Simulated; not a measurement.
# Habitual settings against a tight run: Rb3BiF6 (P1, 10 atoms in the cell)

Self-consistent single point.

```
CELL_PARAMETERS angstrom
      7.26497     0.00000     0.00000
     -1.61266     7.10383     0.00000
     -2.71164    -2.00061     6.73434
ATOMIC_POSITIONS crystal
  Rb 0.99546 0.49558 0.99761
  Rb 0.50262 0.99720 0.00260
  Rb 0.99760 0.00106 0.49976
  Bi 0.00081 0.99807 0.99724
  F  0.02066 0.77361 0.76273
  F  0.97836 0.22635 0.23269
  F  0.78641 0.78120 0.08610
  F  0.20579 0.22098 0.91686
  F  0.74100 0.08723 0.78763
  F  0.27129 0.91873 0.21677
```

Computed with LDA (PW92), default PAW files made with PBE (plane waves).

Base settings: basis.ecutwfc = 420 eV; kpoints.mp_grid.grid = 4 3 3; kpoints.mp_grid.shift = 0.5 0.5 0.5; hamiltonian.xc = lda; hamiltonian.pseudopotentials = {kind: paw} (the program's default PAW files); scf.occupations.method = fixed.

Tight run (finer mesh or higher cutoff; not a proven limit): basis.ecutwfc: 420 eV → 590 eV; kpoints.mp_grid.grid: 4 3 3 → 6 5 5; scf.convergence.dr2_threshold: default (1e-07 eV) → 1e-09 eV. It gave top of the valence band (on the code's own zero) -0.84 eV; gap on the k-point mesh 4.54 eV; pressure -2.20 GPa; largest force (vector length) 0.836 eV/Å.

Quick runs, as changes from the base:
- A: the base itself
- B: kpoints.mp_grid.grid: 4 3 3 → 4 4 4; hamiltonian.xc: lda → pbesol [PBEsol]
- C: basis.ecutwfc: 420 eV → 250 eV; kpoints.mp_grid.grid: 4 3 3 → 3 3 3; hamiltonian.xc: lda → pbesol; scf.convergence.dr2_threshold: default (1e-07 eV) → 0.001 eV [PBEsol]
- D: basis.ecutwfc: 420 eV → 250 eV; kpoints.mp_grid.grid: 4 3 3 → 1 1 1

Dashes: energy of B, C, another energy zero; time of C, D, under 30 s.

Gaps are read on each run's own mesh, which may miss the band edges.

† marks runs with another functional, U, potentials or spin treatment: their distance from the tight run is not a convergence error alone.

The count of work is k-points × plane waves × bands × iterations; it is no time. Core times come from one kind of shared machine and are given to one figure; runs under 30 s give none.

Pressures in the table are the program's without its Pulay estimate, at a fixed set of plane waves; the tight run's value above holds the estimate.

The starting cell comes from a database of computed structures (which also holds hypothetical and non-ambient phases and stackings), without a prior relaxation at this level. Its atoms were displaced at random from the sites of space group no. 2. Spin-orbit coupling is off. The shifted mesh does not hold Γ, so a gap read on it misses any band edge there.

```
run  energy less tight (meV/atom)  pressure less tight (GPa)  largest miss in a force vector (eV/Å)  gap on the mesh less tight (eV)  count of work / tight  core time / tight (rough)
---  ----------------------------  -------------------------  -------------------------------------  -------------------------------  ---------------------  -------------------------
A                             4.9                      -0.30                                  0.001                            0.012                   0.11                        0.1
B†                              –                       1.01                                  0.248                            0.044                   0.20                        0.2
C†                              –                     -39.53                                  0.116                            0.112                  0.031                          –
D                          1966.8                     -42.79                                  0.227                            0.199                 0.0033                          –
```

Among the runs at the tight run's level, the energy misses run from 4.9 to 1966.8 meV/atom.

Left out of this page: 2 runs of the series outside the window shown, repeating another row's setting, or not comparable.

Keys are those of the program.
